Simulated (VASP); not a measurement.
# A VASP study of MnS (r2SCAN): structure first, properties next, part 3 of 4

What structure and properties does r2SCAN give MnS, and how near are they to the measured ones? The start is a cell from a database of measured crystal structures.

VASP 6.6.1, plane waves and PAW; the level of theory is named at each step.

Still holding for the runs below: The cell holds one magnetic atom, so no antiferromagnetic order fits into it. Experiment finds antiferromagnetic order in this phase (below 150 K, arxiv:1108.4537), so this ferromagnetic run describes another state.

So far, moment of the cell, from the last line of the log (μB): step 2 (relaxing cell and atoms (r2SCAN)) 4.97.

The database entry behind the starting cell differs from later determinations by our own check (an axis about 0.2 % short against later determinations), so it need not match the best structure at ambient conditions.

**4. Band structure (r2SCAN)**

This step: r2SCAN, spin-polarised from a ferromagnetic start; plane waves and PAW (Mn_pv, S) (VASP 6.6.1).

Levels along the symmetry lines show where the bands peak and cross; KPOINTS_OPT computes them in the converged potential.

File INCAR:

```
SYSTEM = MnS
PREC = Accurate
ENCUT = 400
EDIFF = 1E-06
NELM = 100
ISMEAR = 0
SIGMA = 0.05
LREAL = .FALSE.
ALGO = Normal
METAGGA = R2SCAN
LASPH = .TRUE.
NBANDS = 22
ISPIN = 2
MAGMOM = 4.488 0.135
LMAXMIX = 4
LORBIT = 11
LWAVE = .FALSE.
LCHARG = .FALSE.
KPAR = 2
```

File POSCAR:

```
MnS
1.0
    0.0000000000      2.6026165196      2.6026165196
    2.6026165196      0.0000000000      2.6026165196
    2.6026165196      2.6026165196      0.0000000000
Mn S
1 1
Direct
    0.0000000000      0.0000000000      0.0000000000
    0.5000000000      0.5000000000      0.5000000000
```

File KPOINTS:

```
Automatic mesh
0
Gamma
7 7 7
0 0 0
```

File KPOINTS_OPT:

```
Line mode
16
Line-mode
Reciprocal
  0.00000000   0.00000000   0.00000000 GAMMA
  0.50000000   0.00000000   0.50000000 X

  0.50000000   0.00000000   0.50000000 X
  0.50000000   0.25000000   0.75000000 W

  0.50000000   0.25000000   0.75000000 W
  0.37500000   0.37500000   0.75000000 K

  0.37500000   0.37500000   0.75000000 K
  0.00000000   0.00000000   0.00000000 GAMMA

  0.00000000   0.00000000   0.00000000 GAMMA
  0.50000000   0.50000000   0.50000000 L

  0.50000000   0.50000000   0.50000000 L
  0.62500000   0.25000000   0.62500000 U

  0.62500000   0.25000000   0.62500000 U
  0.50000000   0.25000000   0.75000000 W

  0.50000000   0.25000000   0.75000000 W
  0.50000000   0.50000000   0.50000000 L

  0.50000000   0.50000000   0.50000000 L
  0.37500000   0.37500000   0.75000000 K

  0.62500000   0.25000000   0.62500000 U
  0.50000000   0.00000000   0.50000000 X
```

PAW data sets: Mn_pv and S (PBE family, release 64).

The run is started by

```bash
$ mpirun -np 2 vasp_std
```

The program printed:

```text
[banner, memory and clock lines left out]
running    2 mpi-ranks, on    1 nodes
 distrk:  each k-point on    1 cores,    2 groups
 distr:  one band on    1 cores,    1 groups

 POSCAR found type information on POSCAR MnS
 POSCAR found :  2 types and       2 ions
 [... a notice as in an earlier step ...]

 LDA part: xc-table for (None), standard interpolation
 POSCAR, INCAR and KPOINTS ok, starting setup
 FFT: planning ... GRIDC
 FFT: planning ... GRID_SOFT
 FFT: planning ... GRID
 WAVECAR not read
 entering main loop
       N       E                     dE             d eps       ncg     rms          rms(c)
DAV:   1     0.133609280232E+03    0.13361E+03   -0.88535E+03  1776   0.763E+02
DAV:   2    -0.216819552820E+02   -0.15529E+03   -0.14579E+03  1916   0.250E+02
DAV:   3    -0.291034235939E+02   -0.74215E+01   -0.73580E+01  2060   0.603E+01
DAV:   4    -0.291792776561E+02   -0.75854E-01   -0.75829E-01  1952   0.631E+00
DAV:   5    -0.291804041863E+02   -0.11265E-02   -0.11265E-02  2054   0.775E-01    0.116E+01
DAV:   6    -0.247066039281E+02    0.44738E+01   -0.73307E+00  1886   0.300E+01    0.141E+01
DAV:   7    -0.248768645120E+02   -0.17026E+00   -0.62313E-01  1988   0.636E+00    0.813E+00
DAV:   8    -0.248716866089E+02    0.51779E-02   -0.98654E-02  2012   0.343E+00    0.450E+00
DAV:   9    -0.248755068870E+02   -0.38203E-02   -0.51300E-02  2042   0.205E+00    0.871E-01
DAV:  10    -0.248753504136E+02    0.15647E-03   -0.10843E-02  1904   0.108E+00    0.279E-01
DAV:  11    -0.248756272516E+02   -0.27684E-03   -0.87749E-04  2026   0.234E-01    0.155E-01
DAV:  12    -0.248756798254E+02   -0.52574E-04   -0.87610E-05  1910   0.113E-01    0.843E-02
DAV:  13    -0.248756982027E+02   -0.18377E-04   -0.10811E-05  2134   0.324E-02    0.591E-02
DAV:  14    -0.248757216188E+02   -0.23416E-04   -0.10635E-05  1918   0.362E-02    0.140E-02
DAV:  15    -0.248757225554E+02   -0.93655E-06   -0.22800E-06  1992   0.101E-02
   1 F= -.24875723E+02 E0= -.24875242E+02  d E =-.962057E-03  mag=     4.9651
 Start KPOINTS_OPT (optional k-point list driver)
k-point batch [1-20\160]
       N       E                     dE             ncg
DAV:   1    -0.155903348379E+04   -0.92127E+04     1774
DAV:   2    -0.458790240136E+04   -0.30289E+04     1898
DAV:   3    -0.472070432714E+04   -0.13280E+03     2070
DAV:   4    -0.472214876110E+04   -0.14444E+01     1936
DAV:   5    -0.472217360159E+04   -0.24840E-01     2014
DAV:   6    -0.472217430128E+04   -0.69969E-03     2114
DAV:   7    -0.472217432316E+04   -0.21881E-04     2016
DAV:   8    -0.472217432384E+04   -0.67906E-06     1238
[...]
k-point batch [141-160\160]
       N       E                     dE             ncg
DAV:   1    -0.169680940357E+04   -0.14455E+05     1774
DAV:   2    -0.463859986665E+04   -0.29418E+04     1798
DAV:   3    -0.476987828495E+04   -0.13128E+03     2200
DAV:   4    -0.477133209030E+04   -0.14538E+01     2066
DAV:   5    -0.477135667009E+04   -0.24580E-01     2136
DAV:   6    -0.477135735252E+04   -0.68243E-03     2174
DAV:   7    -0.477135737483E+04   -0.22306E-04     2140
DAV:   8    -0.477135737551E+04   -0.68101E-06     1518
```

Run time: 5.7 min. Hardware: 2 MPI ranks of AMD EPYC 7R43, shared host; peak memory 0.27 GiB; 11 min of CPU time.

OUTCAR, selected parts (step 4):

```text
The static configuration has the point symmetry O_h .

 Found     20 irreducible k-points:

   k-points           NKPTS =     20   k-points in BZ     NKDIM =     20   number of bands    NBANDS=     22

   NELECT =      19.0000    total number of electrons

 E-fermi :   6.6503

 spin component 1
 k-point     1 :       0.0000    0.0000    0.0000
  band No.  band energies     occupation
    ...
      8       2.6936      1.00000
      9       2.6936      1.00000
     10       4.6113      1.00000
     11       4.6113      1.00000
     12       4.6113      1.00000
     13       8.7837      0.00000
     14      15.4945      0.00000
     15      15.4945      0.00000
     16      15.4945      0.00000
     17      17.7707      0.00000
    ...

 k-point     2 :       0.1429    0.0000    0.0000
  band No.  band energies     occupation
    ...
      8       2.7120      1.00000
      9       2.7121      1.00000
     10       3.8159      1.00000
     11       5.1290      1.00000
     12       5.1290      1.00000
     13       9.8924      0.00000
     14      14.2365      0.00000
     15      15.2759      0.00000
     16      15.2759      0.00000
     17      17.0196      0.00000
    ...

 k-point     3 :       0.2857    0.0000    0.0000
  band No.  band energies     occupation
    ...
      8       2.9033      1.00000
      9       2.9033      1.00000
     10       3.4694      1.00000
     11       5.9914      1.00000
     12       5.9915      1.00000
     13      10.5226      0.00000
     14      13.6904      0.00000
     15      13.6904      0.00000
     16      14.1943      0.00000
     17      17.6927      0.00000
    ...

 k-point     4 :       0.4286    0.0000    0.0000
  band No.  band energies     occupation
    ...
      8       3.0660      1.00000
      9       3.0660      1.00000
     10       3.5177      1.00000
     11       6.6116      0.86278
     12       6.6117      0.86261
     13       9.9120      0.00000
     14      12.4893      0.00000
     15      12.4894      0.00000
     16      15.4441      0.00000
     17      19.0686      0.00000
    ...

  Total        0.0066203      0.0066203      0.0066203      0.0000000      0.0000000      0.0000000
  in kB        0.3008349      0.3008349      0.3008349      0.0000000      0.0000000      0.0000000
  external PRESSURE =       0.3008349 kB  Pullay stress =       0.0000000 kB

 POSITION                                       TOTAL-FORCE (eV/Angst)
 -----------------------------------------------------------------------------------
      0.00000      0.00000      0.00000        -0.000000      0.000000      0.000000
      2.60262      2.60262      2.60262         0.000000     -0.000000     -0.000000
 -----------------------------------------------------------------------------------
    total drift:                                0.000000     -0.000000     -0.000000

  FREE ENERGIE OF THE ION-ELECTRON SYSTEM (eV)
  ---------------------------------------------------
  free  energy   TOTEN  =       -24.8757225554 eV

  energy  without entropy=      -24.8747604979  energy(sigma->0) =      -24.87524153

[... 9 parts as in an earlier step ...]

[... 9 further parts left out ...]
```

Numbers from this step:

```yaml
scf_cycles: 15
bands: 22
pressure: 0.03008 GPa
```

Spin up. Electronic bands along the path, in eV, zero at the Fermi level; # counts the bands kept:

```
          point     #5     #6     #7     #8    #9   #10    #11    #12
              Γ  -3.96  -2.04  -2.04  -2.04  2.13  8.84   8.84   8.84
0.47 of the way  -3.86  -2.29  -2.29  -2.01  4.18  6.62   6.86   9.23
              X  -3.69  -3.44  -3.44  -2.92  1.00  5.56  10.86  12.63
0.53 of the way  -3.38  -3.35  -3.14  -2.63  2.41  6.11   9.42   9.52
              W  -3.26  -3.26  -3.11  -2.50  4.28  7.08   7.48   7.48
0.53 of the way  -3.48  -3.22  -2.87  -2.17  3.36  6.60   8.33   8.49
              K  -3.51  -3.20  -2.81  -1.80  2.68  6.47   8.94   9.34
0.47 of the way  -3.61  -2.83  -2.36  -0.09  4.98  6.43   6.79   6.88
              Γ  -3.96  -2.04  -2.04  -2.04  2.13  8.84   8.84   8.84
0.47 of the way  -3.82  -3.15  -0.97  -0.97  3.91  7.23   7.66   7.66
              L  -3.56  -3.12   0.05   0.05  3.15  5.67   5.67   8.98
0.53 of the way  -3.55  -3.18  -1.64  -0.73  3.82  5.70   7.15   8.65
              U  -3.51  -3.20  -2.81  -1.80  2.68  6.47   8.94   9.34
0.53 of the way  -3.48  -3.23  -2.89  -2.24  3.52  6.64   8.14   8.37
              W  -3.26  -3.26  -3.11  -2.50  4.28  7.08   7.48   7.48
0.53 of the way  -3.56  -3.18  -1.58  -0.91  4.66  4.78   7.32   8.60
              L  -3.56  -3.12   0.05   0.05  3.15  5.67   5.67   8.98
0.53 of the way  -3.55  -3.18  -1.64  -0.73  3.82  5.70   7.15   8.65
              K  -3.51  -3.20  -2.81  -1.80  2.68  6.47   8.94   9.34
      jump to U  -3.51  -3.20  -2.81  -1.80  2.68  6.47   8.94   9.34
0.47 of the way  -3.46  -3.37  -2.84  -2.74  1.66  5.83  10.10  11.09
              X  -3.69  -3.44  -3.44  -2.92  1.00  5.56  10.86  12.63
```

Of the projections kept (Mn, S), the largest for each band there; the rest of the weight can lie on other orbitals:

```csv
point,#5,#6,#7,#8,#9,#10,#11,#12
Γ,Mn 1.00,S 0.95,S 0.95,S 0.95,S 0.51,Mn 1.00,Mn 1.00,Mn 1.00
X,S 0.88,Mn 1.00,Mn 1.00,Mn 0.95,Mn 0.90,Mn 1.00,S 0.78,Mn 0.62
W,Mn 0.88,Mn 0.88,Mn 0.96,Mn 0.87,Mn 0.60,Mn 0.85,S 0.62,S 0.62
K,Mn 1.00,Mn 0.94,Mn 0.92,Mn 0.63,Mn 0.81,Mn 0.53,S 0.78,Mn 0.74
Γ,Mn 1.00,S 0.95,S 0.95,S 0.95,S 0.51,Mn 1.00,Mn 1.00,Mn 1.00
L,Mn 1.00,Mn 0.95,Mn 0.52,Mn 0.52,Mn 0.55,Mn 1.00,Mn 1.00,Mn 0.53
```

Spin down. Electronic bands along the path, in eV, zero at the Fermi level; # counts the bands kept:

```
          point     #1     #2     #3     #4    #5    #6    #7
              Γ  -1.71  -1.71  -1.71   1.12  1.12  1.12  1.13
0.47 of the way  -4.42  -2.67  -2.67   0.50  1.35  2.26  2.26
              X  -5.78  -3.31  -3.31  -0.16  1.63  2.45  2.54
0.53 of the way  -5.53  -4.03  -3.87   0.76  1.89  2.42  2.47
              W  -4.91  -4.91  -4.24   1.88  1.88  2.01  2.42
0.53 of the way  -5.25  -4.84  -3.76   1.29  2.20  2.26  2.47
              K  -5.34  -4.90  -3.43   1.03  2.38  2.39  2.51
0.47 of the way  -5.03  -3.51  -3.07   1.70  1.75  2.03  2.33
              Γ  -1.71  -1.71  -1.71   1.12  1.12  1.12  1.13
0.47 of the way  -4.28  -2.64  -2.64   1.56  1.56  1.57  2.54
              L  -6.56  -3.36  -3.36   2.26  2.26  2.44  3.90
0.53 of the way  -6.07  -4.16  -3.41   1.82  2.27  2.30  2.98
              U  -5.34  -4.90  -3.43   1.03  2.38  2.39  2.51
0.53 of the way  -5.22  -4.83  -3.84   1.36  2.17  2.23  2.46
              W  -4.91  -4.91  -4.24   1.88  1.88  2.01  2.42
0.53 of the way  -6.06  -4.11  -3.48   1.97  2.06  2.39  3.02
              L  -6.56  -3.36  -3.36   2.26  2.26  2.44  3.90
0.53 of the way  -6.07  -4.16  -3.41   1.82  2.27  2.30  2.98
              K  -5.34  -4.90  -3.43   1.03  2.38  2.39  2.51
      jump to U  -5.34  -4.90  -3.43   1.03  2.38  2.39  2.51
0.47 of the way  -5.66  -3.98  -3.36   0.31  1.90  2.47  2.49
              X  -5.78  -3.31  -3.31  -0.16  1.63  2.45  2.54
```

Of the projections kept (Mn, S), the largest for each band there; the rest of the weight can lie on other orbitals:

```csv
point,#1,#2,#3,#4,#5,#6,#7
Γ,S 0.96,S 0.96,S 0.96,Mn 1.00,Mn 1.00,Mn 1.00,Mn 1.00
X,S 0.85,S 0.91,S 0.91,Mn 1.00,Mn 1.00,Mn 1.00,Mn 1.00
W,S 0.83,S 0.83,S 0.71,Mn 0.95,Mn 0.95,Mn 1.00,Mn 0.97
K,S 0.83,S 0.75,S 0.79,Mn 0.96,Mn 0.98,Mn 1.00,Mn 0.95
Γ,S 0.96,S 0.96,S 0.96,Mn 1.00,Mn 1.00,Mn 1.00,Mn 1.00
L,S 0.68,S 0.67,S 0.67,Mn 1.00,Mn 1.00,Mn 0.97,S 0.53
```

There is no gap at this level.

Spin up: of the bands kept, 2 cross the Fermi level on this path. Spin down: of the bands kept, 1 crosses the Fermi level on this path.

**5. Total and projected DOS (r2SCAN)**

Here the states are counted by energy and projected on the atoms. The mesh is finer than in the run before.

Edit INCAR of step 4 so:

```diff
@@ -5,3 +5,3 @@
 NELM = 100
-ISMEAR = 0
+ISMEAR = -5
 SIGMA = 0.05
@@ -19 +19,2 @@
 KPAR = 2
+NEDOS = 2001
```

POSCAR is that of step 4.

File KPOINTS:

```
Automatic mesh
0
Gamma
11 11 11
0 0 0
```

The run is started by

```bash
$ mpirun -np 2 vasp_std
```

The program printed:

```text
[... set-up lines as in an earlier step ...]
 entering main loop
       N       E                     dE             d eps       ncg     rms          rms(c)
DAV:   1     0.130577524122E+03    0.13058E+03   -0.87448E+03  4968   0.757E+02
DAV:   2    -0.219570435663E+02   -0.15253E+03   -0.14326E+03  5332   0.249E+02
DAV:   3    -0.291046567895E+02   -0.71476E+01   -0.70934E+01  5858   0.596E+01
DAV:   4    -0.291769768767E+02   -0.72320E-01   -0.72308E-01  5372   0.619E+00
DAV:   5    -0.291780707842E+02   -0.10939E-02   -0.10940E-02  5852   0.769E-01    0.116E+01
DAV:   6    -0.247049741123E+02    0.44731E+01   -0.72143E+00  5378   0.296E+01    0.137E+01
DAV:   7    -0.248716428631E+02   -0.16667E+00   -0.61430E-01  5552   0.610E+00    0.811E+00
DAV:   8    -0.248708247730E+02    0.81809E-03   -0.96992E-02  5636   0.337E+00    0.446E+00
DAV:   9    -0.248753760975E+02   -0.45513E-02   -0.45111E-02  5694   0.191E+00    0.834E-01
DAV:  10    -0.248754369452E+02   -0.60848E-04   -0.99893E-03  5440   0.102E+00    0.275E-01
DAV:  11    -0.248756661612E+02   -0.22922E-03   -0.77864E-04  5668   0.214E-01    0.142E-01
DAV:  12    -0.248757072009E+02   -0.41040E-04   -0.75918E-05  5372   0.986E-02    0.826E-02
DAV:  13    -0.248757126408E+02   -0.54400E-05   -0.98169E-06  6072   0.318E-02    0.568E-02
DAV:  14    -0.248757428621E+02   -0.30221E-04   -0.10147E-05  5278   0.347E-02    0.136E-02
DAV:  15    -0.248757344232E+02    0.84389E-05   -0.19410E-06  5438   0.940E-03    0.569E-03
DAV:  16    -0.248757352122E+02   -0.78898E-06   -0.21544E-07  2698   0.305E-03
   1 F= -.24875735E+02 E0= -.24875735E+02  d E =0.000000E+00  mag=     4.9973
 -----------------------------------------------------------------------------
|                                                                             |
|           W    W    AA    RRRRR   N    N  II  N    N   GGGG   !!!           |
|           W    W   A  A   R    R  NN   N  II  NN   N  G    G  !!!           |
|           W    W  A    A  R    R  N N  N  II  N N  N  G       !!!           |
|           W WW W  AAAAAA  RRRRR   N  N N  II  N  N N  G  GGG   !            |
|           WW  WW  A    A  R   R   N   NN  II  N   NN  G    G                |
|           W    W  A    A  R    R  N    N  II  N    N   GGGG   !!!           |
|                                                                             |
|     Tetrahedron method does not include variations of the Fermi             |
|     occupations, so forces and stress will be inaccurate. We suggest        |
|     using a different smearing scheme ISMEAR = 1 or 2 for metals in         |
|     relaxations.                                                            |
|                                                                             |
 -----------------------------------------------------------------------------
```

The job ended after 2.4 min (2 MPI ranks; peak memory 0.28 GiB).

Parts of OUTCAR (step 5):

```text
   k-points           NKPTS =     56   k-points in BZ     NKDIM =     56   number of bands    NBANDS=     22

   NELECT =      19.0000    total number of electrons

 E-fermi :   6.6311

 spin component 1
 k-point     1 :       0.0000    0.0000    0.0000
  band No.  band energies     occupation
    ...
      8       2.6851      1.00000
      9       2.6851      1.00000
     10       4.6159      1.00000
     11       4.6159      1.00000
     12       4.6159      1.00000
     13       8.7821      0.00000
     14      15.4909      0.00000
     15      15.4909      0.00000
     16      15.4909      0.00000
     17      17.7636      0.00000
    ...

 k-point     2 :       0.0909    0.0000    0.0000
  band No.  band energies     occupation
    ...
      8       2.6584      1.00000
      9       2.6584      1.00000
     10       4.1838      1.00000
     11       4.8539      1.00000
     12       4.8539      1.00000
     13       9.3279      0.00000
     14      14.7770      0.00000
     15      15.4746      0.00000
     16      15.4746      0.00000
     17      17.4874      0.00000
    ...

  Total        0.1252719      0.1252719      0.1252719      0.0000000      0.0000000      0.0000000
  in kB        5.6925088      5.6925088      5.6925088      0.0000000      0.0000000      0.0000000
  external PRESSURE =       5.6925088 kB  Pullay stress =       0.0000000 kB

 POSITION                                       TOTAL-FORCE (eV/Angst)
 -----------------------------------------------------------------------------------
      0.00000      0.00000      0.00000        -0.000000     -0.000000      0.000000
      2.60262      2.60262      2.60262         0.000000      0.000000     -0.000000
 -----------------------------------------------------------------------------------
    total drift:                                0.000000     -0.000000     -0.000000

  FREE ENERGIE OF THE ION-ELECTRON SYSTEM (eV)
  ---------------------------------------------------
  free  energy   TOTEN  =       -24.8757352122 eV

  energy  without entropy=      -24.8757352122  energy(sigma->0) =      -24.87573521

 magnetization (x)
# of ion       s       p       d       tot
------------------------------------------
    1        0.051   0.038   4.415   4.503
    2        0.030   0.112   0.000   0.142
--------------------------------------------------
tot          0.081   0.150   4.415   4.645

[... 6 parts as in an earlier step ...]

[... 15 further parts left out ...]
```

With tetrahedra the forces and stress of a metal are not exact derivatives of the energy.

This step gave:

- SCF cycles: 16
- irreducible k-points: 56
- Fermi energy: 6.631 eV
- pressure: 0.5693 GPa
- moment of the cell, from the last line of the log: 4.997 μB
- DOS at the Fermi level: 0.1118 states/eV/cell

The density of states has structure finer than the step of the table below, so its rows give means over 1 eV, whole bins alone (the curve runs from -12.0 to 8.00 eV). Peaks (eV: height): total down -3.3: 2.71, 2.3: 4.79, 2.4: 7.20, 2.6: 7.34; total up -6.2: 1.59, -5.2: 3.43, -3.6: 7.92, -3.1: 6.05; Mn d up -5.2: 1.69, -3.6: 7.34, -3.1: 4.79; Mn d down 2.3: 4.05, 2.4: 6.10, 2.6: 6.52; S p up -6.2: 0.437, -5.2: 0.716, -3.1: 0.374, -1.9: 0.286.

States under -12.0 eV and over 8.0 eV are left out. Table of density of states by energy, zero at the Fermi level; means over each step; values in states/eV/cell:

| energy (eV) | total down | total up | Mn d up | Mn d down | S p up | S p down |
| --- | --- | --- | --- | --- | --- | --- |
| -8 | 0 | 0 | 0 | 0 | 0 | 0 |
| -7 | 0 | 0.281 | 0.0387 | 0 | 0.0726 | 0 |
| -6 | 0.502 | 0.773 | 0.151 | 0.0148 | 0.206 | 0.164 |
| -5 | 0.526 | 1.77 | 0.885 | 0.0208 | 0.345 | 0.183 |
| -4 | 0.805 | 1.95 | 1.68 | 0.0607 | 0.0579 | 0.321 |
| -3 | 1.09 | 1.62 | 1.21 | 0.128 | 0.139 | 0.473 |
| -2 | 0.105 | 0.841 | 0.384 | 0.00796 | 0.211 | 0.0521 |
| -1 | 0 | 0.610 | 0.249 | 0 | 0.187 | 0 |
| 0 | 0.0629 | 0.238 | 0.0958 | 0.0367 | 0.0851 | 0.00135 |
| 1 | 0.574 | 0.00955 | 7.5e-5 | 0.398 | 2.6e-4 | 0.0130 |
| 2 | 2.66 | 0.0812 | 0.00123 | 2.17 | 0.00445 | 0.0468 |
| 3 | 1.55 | 0.191 | 0.00519 | 1.26 | 0.0161 | 0.0652 |
| 4 | 0.365 | 0.603 | 0.0203 | 0.203 | 0.0577 | 0.0338 |
| 5 | 0.372 | 0.256 | 0.00721 | 0.0474 | 0.0248 | 0.0249 |
| 6 | 0.517 | 0.755 | 0.0542 | 0.0638 | 0.0654 | 0.0456 |
| 7 | 0.491 | 0.645 | 0.0357 | 0.0505 | 0.0554 | 0.0450 |

The finer mesh and the other smearing move the Fermi level by -0.02 eV from the 7×7×7 run, a small shift, which tests the Fermi level alone. Of the states within 0.3 eV of the Fermi level, the largest shares in the PAW spheres are Mn d 44 % and S p 29 %. The rest lies in smaller channels or between the spheres.

(Part 3 of 4 ends here.)

[Lines on the potential files, build, host, timing and source positions are cut from VASP's logs without a mark.]

[Logs are printed without paths, hosts, clocks, repeated set-up lines and the standing remarks that a program may print on its own settings, such as how far it seeks lower states.]

[Hosts, paths, dates, database ids (printed as entryN), source tags and the programs' standing remarks are cut or masked in the printed files.]

[A measured line is paired with the nearest computed mode of its activity, which favours agreement.]

[In band tables of VASP the shares of atoms and orbitals are scaled to a sum of 1 inside the atoms' spheres.]
